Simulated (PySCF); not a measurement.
Gas-phase reaction: AlH + Cl₂ + NH₃ ⇌ AlCl₂NH₂ + H₂

Energies from PySCF, thermal terms from the rigid-rotor harmonic-oscillator model, ideal gas at 1 bar. † marks an energy on the PBE0/def2-TZVP geometry and frequencies; other levels use their own. 6-31G* has spherical d functions here. All species are closed-shell singlets. B3LYP is the form with VWN-RPA correlation. AlCl₂NH₂: computed as isolated molecules; such fragments, hydroxides, amides, oligomers or adducts are transient or little studied in the gas. The harmonic model lacks anharmonicity and excited electronic states, which grow with temperature; levels with a mode under 35 cm⁻¹ are left out.

ΔH° and ΔS° at 298 K: B3LYP/6-31G* -676 kJ, -150 J/K; BLYP/def2-TZVP† -642 kJ, -150 J/K; HF/def2-TZVP† -693 kJ, -150 J/K.

Problem. With the heat capacities included, give log10 K (1 bar) at 500, 800, 1200, 1800, 2500 K from B3LYP/6-31G*, BLYP/def2-TZVP†, HF/def2-TZVP†.

Solution. 
```csv
T (K),B3LYP/6-31G*,BLYP/def2-TZVP†,HF/def2-TZVP†
500,62.9,59.3,64.7
800,36.7,34.5,37.8
1200,22.2,20.8,23.0
1800,12.7,11.8,13.2
2500,7.5,6.8,7.9
```
